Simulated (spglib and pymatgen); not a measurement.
## EuAg$_{2}$ in Imma

Space group Imma (No. 74); a = 4.7735 Å, b = 7.4448 Å, c = 8.2126 Å, α = β = γ = 90.00°

| atom | site | symmetry | x | y | z |
|---|---|---|---|---|---|
| Eu | 4e | mm2 | 0.0000 | 0.2500 | 0.4555 |
| Ag | 8h | m.. | 0.0000 | 0.5525 | 0.1631 |

Problem. Expand the sites to the full conventional cell.

Solution. 12 atoms, in fractional coordinates:

```csv
atom,x,y,z
Eu,0.0000,0.2500,0.4555
Eu,0.0000,0.7500,0.5445
Eu,0.5000,0.2500,0.0445
Eu,0.5000,0.7500,0.9555
Ag,0.0000,0.0525,0.8369
Ag,0.0000,0.4475,0.8369
Ag,0.0000,0.5525,0.1631
Ag,0.0000,0.9475,0.1631
Ag,0.5000,0.0525,0.6631
Ag,0.5000,0.4475,0.6631
Ag,0.5000,0.5525,0.3369
Ag,0.5000,0.9475,0.3369
```

Structure: Materials Project mp-1436, relaxed with DFT. Analysis: spglib and pymatgen, 0.01 Å.
